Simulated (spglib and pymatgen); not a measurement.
# SbPd₂: one structure

The cell below is in an arbitrary setting: basis, origin, orientation and order of atoms are not standard.

```yaml
crystal:
  lattice:
    - [-1.82033, -8.86518, 6.83068]
    - [-2.39465, 7.04101, 2.26994]
    - [0.81393, 2.21144, -8.63051]
  atoms:
    - { symbol: Pd, position: [0.69310, 0.10463, 0.05695] }
    - { symbol: Pd, position: [0.15219, 0.34307, 0.99292] }
    - { symbol: Pd, position: [0.82481, 0.51569, 0.01078] }
    - { symbol: Pd, position: [0.95378, 0.96772, 0.04381] }
    - { symbol: Pd, position: [0.84260, 0.75413, 0.50545] }
    - { symbol: Pd, position: [0.69390, 0.25910, 0.36669] }
    - { symbol: Pd, position: [0.37710, 0.89104, 0.31377] }
    - { symbol: Pd, position: [0.53446, 0.59966, 0.88837] }
    - { symbol: Sb, position: [0.16710, 0.48683, 0.29535] }
    - { symbol: Sb, position: [0.55220, 0.37193, 0.45065] }
    - { symbol: Sb, position: [0.43324, 0.72469, 0.03721] }
    - { symbol: Sb, position: [0.34262, 0.13407, 0.76535] }
```

Q: Determine the space group and list the independent atoms.

A: Orthorhombic, point group mm2, Pearson symbol oS24; the primitive cell holds 12 atoms. Sites, in one of the equivalent choices of origin:

Space group Cmc2₁ (No. 36); a = 3.455 Å, b = 17.556 Å, c = 6.966 Å, α = β = γ = 90.00°

```tsv
atom	site	symmetry	x	y	z
Sb	4a	m..	0.0000	0.5575	0.3019
Sb	4a	m..	0.0000	0.2047	0.7736
Pd	4a	m..	0.0000	0.0383	0.9961
Pd	4a	m..	0.0000	0.1753	0.3937
Pd	4a	m..	0.0000	0.6703	0.0474
Pd	4a	m..	0.0000	0.4137	0.1730
```

The structure is the DFT-relaxed one (GGA, GGA+U or r2SCAN) of Materials Project entry mp-542106. Analysis: spglib and pymatgen, 0.01 Å.
